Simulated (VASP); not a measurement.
# LaCuSeO: the band gap, functional by functional, part 3 of 3

How does the band gap of LaCuSeO depend on the functional? The starting structure is a measured crystal structure from the Crystallography Open Database. The atoms were first relaxed with LDA in that cell, in a run that isn't shown, and the relaxed structure is the one below. Meshes and data sets differ where the inputs say so.

VASP 6.6.1.

Results so far: LDA 1.419 eV; PBE 1.503 eV; r2SCAN 1.833 eV; LDA+U (Cu d 7 eV) 1.851 eV; r2SCAN+U (Cu d 3.5 eV) 2.106 eV.

### Step 8. Bands with LDA + spin-orbit coupling

Level of this step: LDA, spin-orbit coupling; plane waves and PAW (La, Se, Cu, O) (VASP).

Spin-orbit coupling is switched on in this step. This run uses a 4×4×2 mesh.

Contents of INCAR:

```
SYSTEM = LaCuSeO
PREC = Accurate
ENCUT = 460
EDIFF = 1E-06
NELM = 100
ISMEAR = 0
SIGMA = 0.03
LREAL = .FALSE.
ALGO = Normal
GGA = CA
LNONCOLLINEAR = .TRUE.
MAGMOM = 0 0 0 0 0 0 0 0 0 0 0 0 0 0 0 0 0 0 0 0 0 0 0 0
NBANDS = 84
GGA_COMPAT = .FALSE.
LASPH = .TRUE.
LSORBIT = .TRUE.
LMAXMIX = 6
LORBIT = 11
LWAVE = .FALSE.
LCHARG = .FALSE.
KPAR = 4
NCORE = 2
```

Contents of POSCAR:

```
LaCuSeO
1.0
    4.0671200000      0.0000000000      0.0000000000
    0.0000000000      4.0671200000      0.0000000000
    0.0000000000      0.0000000000      8.7975000000
La Se Cu O
2 2 2 2
Direct
    0.0000000000      0.5000000000      0.8615238385
    0.5000000000      0.0000000000      0.1384761615
    0.0000000000      0.5000000000      0.3353802101
    0.5000000000      0.0000000000      0.6646197899
    0.0000000000      0.0000000000      0.5000000000
    0.5000000000      0.5000000000      0.5000000000
    0.0000000000      0.0000000000      0.0000000000
    0.5000000000      0.5000000000      0.0000000000
```

Contents of KPOINTS:

```
Automatic mesh
0
Gamma
4 4 2
0 0 0
```

Contents of KPOINTS_OPT:

```
Line mode
8
Line-mode
Reciprocal
  0.00000000   0.00000000   0.00000000 GAMMA
  0.00000000   0.50000000   0.00000000 X

  0.00000000   0.50000000   0.00000000 X
  0.50000000   0.50000000   0.00000000 M

  0.50000000   0.50000000   0.00000000 M
  0.00000000   0.00000000   0.00000000 GAMMA

  0.00000000   0.00000000   0.00000000 GAMMA
  0.00000000   0.00000000   0.50000000 Z

  0.00000000   0.00000000   0.50000000 Z
  0.00000000   0.50000000   0.50000000 R

  0.00000000   0.50000000   0.50000000 R
  0.50000000   0.50000000   0.50000000 A

  0.50000000   0.50000000   0.50000000 A
  0.00000000   0.00000000   0.50000000 Z

  0.00000000   0.50000000   0.00000000 X
  0.00000000   0.50000000   0.50000000 R

  0.50000000   0.50000000   0.00000000 M
  0.50000000   0.50000000   0.50000000 A
```

Potentials, in the order of the species: La, Se, Cu and O (LDA family, release 64).

Run with:

```bash
mpirun -np 8 vasp_ncl
```

The program printed:

```text
[banner, memory and clock lines left out]
running    8 mpi-ranks, on    1 nodes
[...]
LDA part: xc-table for (Slater(with rela. corr.)+CA(PZ))
 , standard interpolation
 POSCAR, INCAR and KPOINTS ok, starting setup
[...]
entering main loop
       N       E                     dE             d eps       ncg     rms          rms(c)
DAV:   1     0.808148657955E+03    0.80815E+03   -0.23064E+04  2016   0.222E+03
DAV:   2     0.224350162715E+03   -0.58380E+03   -0.55207E+03  2296   0.491E+02
DAV:   3     0.877844854228E+00   -0.22347E+03   -0.21373E+03  2856   0.282E+02
DAV:   4    -0.561835031529E+02   -0.57061E+02   -0.54810E+02  3504   0.144E+02
[...]
DAV:  34    -0.573886804297E+02    0.38753E-05   -0.63838E-06  2832   0.289E-02    0.922E-03
DAV:  35    -0.573886803764E+02    0.53286E-07   -0.16797E-05  3488   0.237E-02    0.431E-03
DAV:  36    -0.573886804472E+02   -0.70764E-07   -0.99588E-07  1776   0.119E-02
   1 F= -.57388680E+02 E0= -.57388680E+02  d E =-.727661E-11  mag=    -0.0000    -0.0000     0.0000
 Start KPOINTS_OPT (optional k-point list driver)
k-point batch [1-12\72]
       N       E                     dE             ncg
DAV:   1     0.891184664020E+04   -0.29690E+04     2016
DAV:   2     0.203043475625E+04   -0.68814E+04     2288
DAV:   3    -0.384710105930E+03   -0.24151E+04     2744
DAV:   4    -0.110520057066E+04   -0.72049E+03     3568
[...]
DAV:  17    -0.121101505360E+04   -0.38851E-05     1960
DAV:  18    -0.121101505473E+04   -0.11268E-05     1768
DAV:  19    -0.121101505503E+04   -0.30586E-06     1608
[...]
k-point batch [61-72\72]
       N       E                     dE             ncg
DAV:   1     0.867311452317E+04   -0.15206E+05     2016
DAV:   2     0.193521627217E+04   -0.67379E+04     2232
DAV:   3    -0.451970974977E+03   -0.23872E+04     2768
DAV:   4    -0.116993523297E+04   -0.71796E+03     3568
[...]
DAV:  17    -0.126117193442E+04   -0.41545E-05     2016
DAV:  18    -0.126117193558E+04   -0.11665E-05     1992
DAV:  19    -0.126117193591E+04   -0.32445E-06     1752
```

Wall time 3.1 min (8 MPI ranks of Intel Xeon 6975P-C (Granite Rapids), shared host); peak memory 3.4 GiB; 24 min of CPU time.

OUTCAR, selected parts (step 8):

```text
  Total       -5.7423960     -5.7423960     -4.9221391      0.0000000      0.0000000      0.0000000
  in kB      -63.2223263    -63.2223263    -54.1915060      0.0000000      0.0000000      0.0000000
  external PRESSURE =     -60.2120529 kB  Pullay stress =       0.0000000 kB

 POSITION                                       TOTAL-FORCE (eV/Angst)
 -----------------------------------------------------------------------------------
      0.00000      2.03356      7.57926         0.000000     -0.000000     -0.015538
      2.03356      0.00000      1.21824         0.000000      0.000000      0.015538
      0.00000      2.03356      2.95051         0.000000     -0.000000     -0.054046
      2.03356      0.00000      5.84699         0.000000      0.000000      0.054046
      0.00000      0.00000      4.39875        -0.000000      0.000000      0.000000
      2.03356      2.03356      4.39875         0.000000      0.000000      0.000000
      0.00000      0.00000      0.00000         0.000000     -0.000000      0.000000
      2.03356      2.03356      0.00000         0.000000      0.000000      0.000000
 -----------------------------------------------------------------------------------
    total drift:                                0.000000      0.000000      0.000000

  FREE ENERGIE OF THE ION-ELECTRON SYSTEM (eV)
  ---------------------------------------------------
  free  energy   TOTEN  =       -57.3886804472 eV

  energy  without entropy=      -57.3886804472  energy(sigma->0) =      -57.38868045

 magnetization (x)
# of ion       s       p       d       f       tot
--------------------------------------------------
    1        0.000   0.000   0.000   0.000   0.000
    2        0.000   0.000   0.000   0.000   0.000
    3        0.000   0.000   0.000   0.000   0.000
    4        0.000   0.000   0.000   0.000   0.000
    5        0.000   0.000   0.000   0.000   0.000
    6        0.000   0.000  -0.000   0.000  -0.000
    7        0.000   0.000   0.000   0.000   0.000
    8        0.000   0.000   0.000   0.000   0.000
--------------------------------------------------
tot          0.000   0.000   0.000   0.000   0.000

 magnetization (y)
# of ion       s       p       d       f       tot
--------------------------------------------------
    1        0.000  -0.000  -0.000   0.000  -0.000
    2        0.000   0.000  -0.000   0.000   0.000
    3        0.000  -0.000  -0.000   0.000  -0.000
    4        0.000   0.000   0.000   0.000   0.000
    5       -0.000   0.000   0.000   0.000   0.000
    6        0.000   0.000   0.000   0.000   0.000
    7        0.000   0.000   0.000   0.000   0.000
    8        0.000  -0.000   0.000   0.000   0.000
--------------------------------------------------
tot          0.000   0.000  -0.000   0.000   0.000

 magnetization (z)
# of ion       s       p       d       f       tot
--------------------------------------------------
    1        0.000  -0.000  -0.000   0.000  -0.000
    2        0.000  -0.000   0.000   0.000   0.000
    3        0.000  -0.000   0.000   0.000   0.000
    4        0.000   0.000   0.000   0.000   0.000
    5        0.000  -0.000   0.000   0.000   0.000
    6        0.000  -0.000   0.000   0.000   0.000
    7        0.000   0.000   0.000   0.000   0.000
    8        0.000   0.000   0.000   0.000   0.000
--------------------------------------------------
tot          0.000  -0.000   0.000   0.000   0.000

[... 1 part as in an earlier step ...]

[... 2 further parts left out ...]
[key lines of the parts left out:]
E-fermi :   7.0933
```

LDA + spin-orbit coupling gives a direct gap of 1.345 eV. The least gap is -0.075 eV from that of LDA, on another mesh, which alone can move a gap by some hundredths of an eV.

### Step 9. Bands with r2SCAN + spin-orbit coupling

This run uses a 4×4×2 mesh.

Changes to INCAR since step 8:

```diff
@@ -9,3 +9,4 @@
 ALGO = Normal
-GGA = CA
+METAGGA = R2SCAN
+LASPH = .TRUE.
 LNONCOLLINEAR = .TRUE.
@@ -14,3 +15,2 @@
 GGA_COMPAT = .FALSE.
-LASPH = .TRUE.
 LSORBIT = .TRUE.
```

POSCAR is that of step 8.

KPOINTS is that of step 8.

KPOINTS_OPT is that of step 8.

PAW data sets: La, Se, Cu and O (PBE family, release 64).

Run with:

```bash
mpirun -np 8 vasp_ncl
```

The program printed:

```text
[banner, memory and clock lines left out]
running    8 mpi-ranks, on    1 nodes
[...]
[... a notice as in an earlier step ...]

 LDA part: xc-table for (None), standard interpolation
 POSCAR, INCAR and KPOINTS ok, starting setup
[...]
entering main loop
       N       E                     dE             d eps       ncg     rms          rms(c)
DAV:   1     0.749745577860E+03    0.74975E+03   -0.23743E+04  2016   0.224E+03
DAV:   2     0.139514099723E+03   -0.61023E+03   -0.57666E+03  2296   0.491E+02
DAV:   3    -0.954945589798E+02   -0.23501E+03   -0.22479E+03  2984   0.286E+02
DAV:   4    -0.155179524665E+03   -0.59685E+02   -0.57600E+02  3632   0.155E+02
[...]
DAV:  18    -0.140249435442E+03    0.95973E-05   -0.46577E-05  3928   0.774E-02    0.480E-03
DAV:  19    -0.140249438288E+03   -0.28466E-05   -0.31522E-05  3784   0.377E-02    0.757E-03
DAV:  20    -0.140249438137E+03    0.15124E-06   -0.27758E-06  2384   0.211E-02
   1 F= -.14024944E+03 E0= -.14024944E+03  d E =-.284683E-20  mag=     0.0000     0.0000     0.0000
 Start KPOINTS_OPT (optional k-point list driver)
k-point batch [1-12\72]
       N       E                     dE             ncg
DAV:   1     0.924343458308E+04   -0.26374E+04     2016
DAV:   2     0.205801065680E+04   -0.71854E+04     2248
DAV:   3    -0.586265486526E+03   -0.26443E+04     2768
DAV:   4    -0.134643002614E+04   -0.76016E+03     3624
[...]
DAV:  16    -0.144288791553E+04   -0.11337E-04     2016
DAV:  17    -0.144288791867E+04   -0.31368E-05     1984
DAV:  18    -0.144288791955E+04   -0.88322E-06     1800
[...]
k-point batch [61-72\72]
       N       E                     dE             ncg
DAV:   1     0.900352137395E+04   -0.14876E+05     2016
DAV:   2     0.193033692918E+04   -0.70732E+04     2248
DAV:   3    -0.655190741476E+03   -0.25855E+04     2736
DAV:   4    -0.140739329247E+04   -0.75220E+03     3624
[...]
DAV:  17    -0.149340268945E+04   -0.41985E-05     2016
DAV:  18    -0.149340269063E+04   -0.11742E-05     1944
DAV:  19    -0.149340269089E+04   -0.26732E-06     1672
```

It took 9.2 min on 8 MPI ranks; peak memory 3.7 GiB.

From OUTCAR (step 9):

```text
  Total       -0.1738498     -0.1738498      0.1272405      0.0000000      0.0000000      0.0000000
  in kB       -1.9140421     -1.9140421      1.4008862      0.0000000      0.0000000      0.0000000
  external PRESSURE =      -0.8090660 kB  Pullay stress =       0.0000000 kB

 POSITION                                       TOTAL-FORCE (eV/Angst)
 -----------------------------------------------------------------------------------
      0.00000      2.03356      7.57926         0.000000      0.000000     -0.300854
      2.03356      0.00000      1.21824         0.000000      0.000000      0.300854
      0.00000      2.03356      2.95051         0.000000      0.000000     -0.269035
      2.03356      0.00000      5.84699         0.000000     -0.000000      0.269035
      0.00000      0.00000      4.39875         0.000000      0.000000      0.000000
      2.03356      2.03356      4.39875        -0.000000     -0.000000      0.000000
      0.00000      0.00000      0.00000         0.000000     -0.000000      0.000000
      2.03356      2.03356      0.00000        -0.000000      0.000000      0.000000
 -----------------------------------------------------------------------------------
    total drift:                                0.000000      0.000000      0.000000

  FREE ENERGIE OF THE ION-ELECTRON SYSTEM (eV)
  ---------------------------------------------------
  free  energy   TOTEN  =      -140.2494381372 eV

  energy  without entropy=     -140.2494381372  energy(sigma->0) =     -140.24943814

 magnetization (x)
# of ion       s       p       d       f       tot
--------------------------------------------------
    1        0.000   0.000   0.000  -0.000   0.000
    2        0.000   0.000   0.000   0.000   0.000
    3        0.000   0.000   0.000   0.000   0.000
    4        0.000   0.000   0.000   0.000   0.000
    5        0.000   0.000   0.000   0.000   0.000
    6        0.000   0.000   0.000   0.000   0.000
    7        0.000   0.000   0.000   0.000   0.000
    8        0.000   0.000   0.000   0.000   0.000
--------------------------------------------------
tot          0.000   0.000   0.000  -0.000   0.000

 magnetization (y)
# of ion       s       p       d       f       tot
--------------------------------------------------
    1        0.000   0.000   0.000   0.000   0.000
    2        0.000   0.000   0.000   0.000   0.000
    3        0.000  -0.000   0.000   0.000  -0.000
    4        0.000   0.000   0.000   0.000   0.000
    5       -0.000   0.000  -0.000   0.000  -0.000
    6       -0.000   0.000  -0.000   0.000  -0.000
    7        0.000   0.000   0.000   0.000   0.000
    8        0.000   0.000   0.000   0.000   0.000
--------------------------------------------------
tot         -0.000   0.000   0.000   0.000   0.000

 magnetization (z)
# of ion       s       p       d       f       tot
--------------------------------------------------
    1        0.000   0.000   0.000   0.000   0.000
    2        0.000   0.000   0.000  -0.000   0.000
    3        0.000   0.000  -0.000   0.000   0.000
    4        0.000   0.000  -0.000   0.000   0.000
    5        0.000   0.000   0.000   0.000   0.000
    6        0.000   0.000   0.000   0.000   0.000
    7       -0.000   0.000   0.000   0.000  -0.000
    8       -0.000   0.000   0.000   0.000   0.000
--------------------------------------------------
tot          0.000   0.000   0.000  -0.000   0.000

[... 2 parts as in an earlier step ...]

[... 1 further part left out ...]
[key lines of the parts left out:]
E-fermi :   7.2112
```

r2SCAN + spin-orbit coupling gives a direct gap of 1.772 eV. The least gap is -0.061 eV from that of r2SCAN, on another mesh, which alone can move a gap by some hundredths of an eV.

### Step 10. Bands with TB-mBJ + spin-orbit coupling

This run uses a 4×4×2 mesh.

Changes to INCAR since step 9:

```diff
@@ -4,3 +4,3 @@
 EDIFF = 1E-06
-NELM = 100
+NELM = 150
 ISMEAR = 0
@@ -9,3 +9,3 @@
 ALGO = Normal
-METAGGA = R2SCAN
+METAGGA = MBJ
 LASPH = .TRUE.
```

POSCAR is that of step 9.

KPOINTS is that of step 9.

KPOINTS_OPT is that of step 9.

Run with:

```bash
mpirun -np 8 vasp_ncl
```

The program printed:

```text
[... set-up lines as in an earlier step ...]
 entering main loop
       N       E                     dE             d eps       ncg     rms          rms(c)
DAV:   1     0.202970344109E+04    0.20297E+04   -0.23343E+04  2052   0.234E+03
DAV:   2     0.143994843819E+04   -0.58976E+03   -0.54166E+03  2104   0.581E+02
DAV:   3     0.119002654645E+04   -0.24992E+03   -0.23989E+03  2680   0.302E+02
DAV:   4     0.112254482763E+04   -0.67482E+02   -0.64020E+02  3524   0.168E+02
[...]
DAV:  59     0.112441072616E+04   -0.22302E+02   -0.10721E+03  3276   0.110E+03    0.841E+01
DAV:  60     0.116380294545E+04    0.39392E+02   -0.30925E+02  3932   0.255E+02    0.420E+01
DAV:  61    -0.424050664338E+03   -0.15879E+04   -0.10806E+04  3504   0.345E+02    0.321E+02
 -----------------------------------------------------------------------------
|                                                                             |
|     EEEEEEE  RRRRRR   RRRRRR   OOOOOOO  RRRRRR      ###     ###     ###     |
|     E        R     R  R     R  O     O  R     R     ###     ###     ###     |
|     E        R     R  R     R  O     O  R     R     ###     ###     ###     |
|     EEEEE    RRRRRR   RRRRRR   O     O  RRRRRR       #       #       #      |
|     E        R   R    R   R    O     O  R   R                               |
|     E        R    R   R    R   O     O  R    R      ###     ###     ###     |
|     EEEEEEE  R     R  R     R  OOOOOOO  R     R     ###     ###     ###     |
|                                                                             |
|     EDDAV: Call to ZHEGV failed. Returncode = 7 1 8                         |
|                                                                             |
|       ---->  I REFUSE TO CONTINUE WITH THIS SICK JOB ... BYE!!! <----       |
|                                                                             |
 -----------------------------------------------------------------------------

1
1
1
1
1
1
1
1
```

It took 2.9 min on 8 MPI ranks.

VASP stopped with this message: “EDDAV: Call to ZHEGV failed”.

### Step 11. The runs compared

```
                       level            ended  gap (eV)  least direct gap (eV)   mesh  core minutes
                         LDA        converged     1.419                  1.419  6×6×4           6.8
                         PBE        converged     1.503                  1.503  6×6×4          6.93
                      r2SCAN        converged     1.833                  1.833  6×6×4          17.1
                      TB-mBJ    not converged         -                      -  6×6×4          39.2
           LDA+U (Cu d 7 eV)        converged     1.851                  1.851  6×6×4           6.4
      r2SCAN+U (Cu d 3.5 eV)        converged     2.106                  2.106  6×6×4          15.7
   LDA + spin-orbit coupling        converged     1.345                  1.345  4×4×2          24.5
r2SCAN + spin-orbit coupling        converged     1.772                  1.772  4×4×2          73.3
TB-mBJ + spin-orbit coupling  stopped by VASP         -                      -  4×4×2          23.3
```

Core minutes are wall time times ranks of the run shown, on a shared host.

### Step 12. Outcome

```yaml
gap_lda: 1.419 eV
gap_pbe: 1.503 eV
gap_r2scan: 1.833 eV
gap_lda_u_cu_d_7_ev: 1.851 eV
gap_r2scan_u_cu_d_3p5_ev: 2.106 eV
gap_lda_spin_orbit_coupling: 1.345 eV
gap_r2scan_spin_orbit_coupling: 1.772 eV
```

Without spin-orbit coupling the gap of LaCuSeO runs from 1.419 eV (LDA) to 2.106 eV (r2SCAN+U (Cu d 3.5 eV)). Spin-orbit coupling changes the LDA gap by -0.075 eV, on another mesh, which alone can move a gap by some hundredths of an eV. Spin-orbit coupling changes the r2SCAN gap by -0.061 eV, on another mesh, which alone can move a gap by some hundredths of an eV. These are gaps between Kohn-Sham or generalised Kohn-Sham levels of a static lattice, without excitons or temperature. No result to use came from TB-mBJ and TB-mBJ + spin-orbit coupling. Further runs on this material are not shown.

[Lines on the potential files, build, host, timing and source positions are cut from VASP's logs without a mark.]

[Logs are printed without paths, hosts, clocks, repeated set-up lines and the standing remarks that a program may print on its own settings, such as how far it seeks lower states.]

[Hosts, paths, dates, database ids (printed as entryN), source tags and the programs' standing remarks are cut or masked in the printed files.]
